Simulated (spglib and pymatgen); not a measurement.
Space group R-3m, hexagonal axes (No. 166); a = b = 7.379 Å, c = 10.833 Å, α = β = 90.00°, γ = 120.00°

```json
[
 {"atom": "Sn", "site": "6c", "symmetry": "3m", "x": "0.0000", "y": "0.0000", "z": "0.2540"},
 {"atom": "P", "site": "18h", "symmetry": ".m", "x": "0.1534", "y": "0.3067", "z": "0.0475"}
]
```

Problem. Do the factor-group analysis of the Γ-point phonons.

Solution. Point group -3m, 8 atoms in the primitive cell, 24 modes. Γ = 3A1g + A2g + 4Eg + A1u + 3A2u + 4Eu. Acoustic: A2u + Eu. IR active: 2A2u + 3Eu. Raman active: 3A1g + 4Eg. Silent: A2g + A1u. (Labels as in phonopy's character tables, standard setting.)

Coordinates from mp-7541 of the Materials Project (computed, not measured). (spglib and pymatgen; tolerance 0.01 Å.)
